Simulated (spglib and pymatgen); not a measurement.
Space group Pnma (No. 62); a = 11.2573 Å, b = 4.1010 Å, c = 11.2443 Å, α = β = γ = 90.00°

| atom | site | symmetry | x | y | z |
|---|---|---|---|---|---|
| Dy | 4c | .m. | 0.3823 | 0.2500 | 0.4425 |
| Dy | 4c | .m. | 0.0597 | 0.2500 | 0.3748 |
| Dy | 4c | .m. | 0.2154 | 0.2500 | 0.6968 |
| Si | 4c | .m. | 0.0251 | 0.7500 | 0.1864 |
| Si | 4c | .m. | 0.3025 | 0.2500 | 0.0066 |
| Ni | 4c | .m. | 0.1290 | 0.2500 | 0.1351 |

### Question
List all atoms of the conventional cell.

### Answer
24 atoms, in fractional coordinates:

```
atom       x       y       z
----  ------  ------  ------
Dy    0.1177  0.7500  0.9425
Dy    0.3823  0.2500  0.4425
Dy    0.6177  0.7500  0.5575
Dy    0.8823  0.2500  0.0575
Dy    0.0597  0.2500  0.3748
Dy    0.4403  0.7500  0.8748
Dy    0.5597  0.2500  0.1252
Dy    0.9403  0.7500  0.6252
Dy    0.2154  0.2500  0.6968
Dy    0.2846  0.7500  0.1968
Dy    0.7154  0.2500  0.8032
Dy    0.7846  0.7500  0.3032
Si    0.0251  0.7500  0.1864
Si    0.4749  0.2500  0.6864
Si    0.5251  0.7500  0.3136
Si    0.9749  0.2500  0.8136
Si    0.1975  0.7500  0.5066
Si    0.3025  0.2500  0.0066
Si    0.6975  0.7500  0.9934
Si    0.8025  0.2500  0.4934
Ni    0.1290  0.2500  0.1351
Ni    0.3710  0.7500  0.6351
Ni    0.6290  0.2500  0.3649
Ni    0.8710  0.7500  0.8649
```

Coordinates from mp-1192305 of the Materials Project (computed, not measured). Analysis: spglib and pymatgen, 0.01 Å.
